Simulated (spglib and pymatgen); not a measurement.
# ZrCuSn in Pnma

```cif
data_Cu4Sn4Zr4
_chemical_formula_sum 'Zr4 Cu4 Sn4'
_space_group_name_H-M_alt 'Pnma'
_space_group_IT_number 62
_space_group_name_Hall '-P 2ac 2n'
_cell_length_a 6.69380
_cell_length_b 4.32630
_cell_length_c 7.71846
_cell_angle_alpha 90.000
_cell_angle_beta 90.000
_cell_angle_gamma 90.000
loop_
_atom_site_label
_atom_site_type_symbol
_atom_site_symmetry_multiplicity
_atom_site_Wyckoff_symbol
_atom_site_fract_x
_atom_site_fract_y
_atom_site_fract_z
_atom_site_occupancy
Zr1 Zr 4 c 0.00012 0.25000 0.21195 1
Cu1 Cu 4 c 0.19334 0.75000 0.41280 1
Sn1 Sn 4 c 0.21887 0.25000 0.58732 1
```

Question: Describe the stacking of atomic layers parallel to (100) and the surface mesh of an ideal cut.

Answer: Surface mesh 4.326 Å × 7.718 Å, angle 90.0°, area 33.39 Å². The stacking repeats (up to a lateral shift) every 6.694 Å. Layers (atoms within 0.1 Å grouped), per mesh:

```json
[
 {"layer": "1", "height (Å)": "0.00", "atoms": "Cu", "gap to next (Å)": "0.17"},
 {"layer": "2", "height (Å)": "0.17", "atoms": "Sn", "gap to next (Å)": "0.42"},
 {"layer": "3", "height (Å)": "0.59", "atoms": "Sn", "gap to next (Å)": "0.17"},
 {"layer": "4", "height (Å)": "0.76", "atoms": "Cu", "gap to next (Å)": "1.29"},
 {"layer": "5", "height (Å)": "2.05", "atoms": "Zr2", "gap to next (Å)": "1.29"},
 {"layer": "6", "height (Å)": "3.35", "atoms": "Cu", "gap to next (Å)": "0.17"},
 {"layer": "7", "height (Å)": "3.52", "atoms": "Sn", "gap to next (Å)": "0.42"},
 {"layer": "8", "height (Å)": "3.93", "atoms": "Sn", "gap to next (Å)": "0.17"},
 {"layer": "9", "height (Å)": "4.11", "atoms": "Cu", "gap to next (Å)": "1.29"},
 {"layer": "10", "height (Å)": "5.40", "atoms": "Zr2", "gap to next (Å)": "1.29"}
]
```

Coordinates from mp-1101867 of the Materials Project (computed, not measured). (spglib and pymatgen; tolerance 0.01 Å.)
